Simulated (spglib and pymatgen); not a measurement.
# CsEu2I5: a form to analyse

Space group P2₁/c (No. 14); a = 10.250 Å, b = 9.134 Å, c = 14.387 Å, α = 90.00°, β = 90.42°, γ = 90.00°

| atom | site | symmetry | x | y | z |
|---|---|---|---|---|---|
| Cs | 4e | 1 | 0.4927 | 0.0583 | 0.1670 |
| Eu | 4e | 1 | 0.0030 | 0.5277 | 0.3196 |
| Eu | 4e | 1 | 0.2441 | 0.5737 | 0.0067 |
| I | 4e | 1 | 0.2115 | 0.3408 | 0.1833 |
| I | 4e | 1 | 0.7803 | 0.3133 | 0.2158 |
| I | 4e | 1 | 0.4625 | 0.1751 | 0.4253 |
| I | 4e | 1 | 0.0429 | 0.1622 | 0.4015 |
| I | 4e | 1 | 0.2069 | 0.9539 | 0.0035 |

List the strongest reflections for Mo Kα radiation (λ = 0.71073 Å).

Simulated powder pattern, Mo Kα, λ = 0.71073 Å (kinematic, ideal powder, no thermal factors, no anomalous dispersion; the 30 strongest lines at most, above 1 %, up to 2θ = 45°):

```
2θ (°)   d (Å)  I/Imax (%)             hkl
------  ------  ----------  --------------
3.97    10.250          38           (100)
9.60     4.246          27           (013)
10.71    3.807          24        (-2 1 2)
10.77    3.785          39           (212)
12.19    3.347         100           (014)
12.28    3.321          95        (-2 2 1)
12.31    3.314          56           (221)
12.34    3.307          47           (023)
12.44    3.280          44        (-2 1 3)
12.52    3.259          47           (213)
12.75    3.200          32           (310)
12.80    3.188          23        (-1 1 4)
12.85    3.175          19           (114)
13.22    3.087         100        (-2 2 2)
13.27    3.075          89           (222)
13.70    2.979          68           (031)
13.82    2.954          49        (-2 0 4)
13.91    2.934          54           (204)
13.93    2.931          17        (-3 1 2)
15.11    2.702          39           (132)
15.18    2.690          22        (-3 2 1)
15.89    2.570          29           (033)
15.94    2.562          81  (400)+(-3 2 2)
16.84    2.426          40        (-2 1 5)
16.94    2.412          30           (215)
19.27    2.123          41           (026)
19.85    2.062          18           (043)
20.05    2.041          17        (-4 1 4)
24.51    1.674          20        (-2 5 2)
25.19    1.630          19           (426)
```

Structure: Materials Project mp-29613, relaxed with DFT. Analysis: spglib and pymatgen, 0.01 Å.
